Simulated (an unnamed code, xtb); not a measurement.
Molecule: sum formula ReO2F (charge 0, triplet). This is an excited triplet: at this geometry the singlet lies 0.31 eV lower at wB97M-V/def2-TZVPD. 
Coordinates optimised at B3LYP-D3(BJ)/def2-TZVP (unnamed code):
SMILES: [O]=[Re]([F])=[O]
```xyz
4

Re    -0.0344     0.0077    -0.0182
O     -1.2538    -1.1840    -0.0005
O     -0.2322     1.5175    -0.7856
F      1.6072    -0.3607     0.8502
```
Charge 0, spin multiplicity 3.

Harmonic wavenumbers from GFN2-xTB (xtb, at its own minimum), cm⁻¹: 152, 177, 243, 522, 907, 922.

Q: Give the harmonic wavenumbers at B3LYP-D3(BJ)/def2-TZVP (unnamed code, finite differences of forces, unscaled).

A: 114, 169, 294, 665, 965, 1035 cm⁻¹. Zero-point energy 4.6 kcal/mol.

Q: From these and the geometry, give the ideal-gas thermochemistry at 298.15 K and 1 atm (rigid rotor, harmonic oscillator).

A: Point group C2v, rotational symmetry number 2. Rotational constants 7.052, 5.674, 3.144 GHz. S(trans) 42.29, S(rot) 23.97, S(vib) 7.63, S(elec, spin only) 2.18, S 76.1 cal/(mol K). H(298) - H(0) 3.59 kcal/mol; G - E(el) -14.5 kcal/mol.
